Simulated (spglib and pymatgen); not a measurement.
```
K2LiAsF6
1.0
    0.00000     4.17240     4.17240
    4.17240     0.00000     4.17240
    4.17240     4.17240     0.00000
K Li As F
2 1 1 6
Direct
  0.75000   0.75000   0.75000
  0.25000   0.25000   0.25000
  0.50000   0.50000   0.50000
  0.00000   0.00000   0.00000
  0.75166   0.24834   0.24834
  0.24834   0.75166   0.75166
  0.24834   0.75166   0.24834
  0.75166   0.24834   0.75166
  0.24834   0.24834   0.75166
  0.75166   0.75166   0.24834
```

Question: Compute the reciprocal basis b1, b2, b3 (a_i·b_j = 2π δ_ij).

Answer: rows in 1/Å:
```
-0.7529   0.7529   0.7529
 0.7529  -0.7529   0.7529
 0.7529   0.7529  -0.7529
```

Zone volume 1.707 Å⁻³.

Question: Reduce the Γ-centred 5×5×5 Monkhorst–Pack mesh by symmetry and time reversal: how many points are left?

Answer: 10 of 125.

Structure: Materials Project mp-1111928, relaxed with DFT. Analysis: spglib and pymatgen, 0.01 Å.
